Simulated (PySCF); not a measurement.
Gas-phase reaction: 4 C4H10 (isobutane) + CO2 = 5 C3H8 + 2 CO

Energies from PySCF (xtb for GFN2), thermal terms from the rigid-rotor harmonic-oscillator model, ideal gas at 1 bar. The comparison is the NASA 1993 polynomial table, which mixes measured and estimated data. † marks an energy on the PBE0/def2-TZVP geometry and frequencies; other levels use their own. MP2 freezes the core. 6-31G* has spherical d functions here. All species are closed-shell singlets. MP2 isn't extrapolated to the basis-set limit.

Levels: a) r2SCAN/def2-TZVP†; b) HF/6-31G*; c) MP2/def2-SVP†; d) LDA/def2-TZVP†; e) GFN2-xTB.

**Question.** Order the levels by the distance of their ΔH°(298 K) from the table for this reaction, closest first.

**Answer.** c (+18 kJ), a (+50 kJ), b (-113 kJ), d (+172 kJ), e (+398 kJ)

The table gives 189 kJ. The order holds for this reaction alone, and for the 1993 entries, some of which have been revised since.
